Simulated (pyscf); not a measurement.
Structures and frequencies: ωB97X-D3(BJ)/def2-SVP in PySCF.

Problem. PBE/def2-TZVP puts the barrier of `[SiH3][SiH]([Cl])[GeH3]` + `[SiH4]` → `[SiH3][SiH]([SiH3])[GeH3]` + `[ClH]` (four-centre exchange; singlet surface; Cl–Si, H–Si broken, Si–Si, Cl–H formed) at 209.2 kJ/mol and the reaction energy at +67.3 kJ/mol, from the separated reactants. What do PBE0-D3(BJ)/def2-TZVP, M06-2X/def2-TZVP, ωB97M-D3(BJ)/def2-TZVP give on the same structures?

Solution. PBE0-D3(BJ): ΔE‡ = 211.8 kJ/mol, ΔE = +66.6 kJ/mol; M06-2X: ΔE‡ = 234.4 kJ/mol, ΔE = +84.2 kJ/mol; ωB97M-D3(BJ): ΔE‡ = 236.8 kJ/mol, ΔE = +82.1 kJ/mol. PBE's barrier lies under all of them, by 2.6 to 27.6 kJ/mol. Its reaction energy matches one of them and lies within 16.9 kJ/mol of the others. At the saddle there is also a short H–Si contact that neither side keeps. This is the saddle that the search found; another between the same sides may lie lower. Elements up to Kr have no core potential and no relativistic terms here.
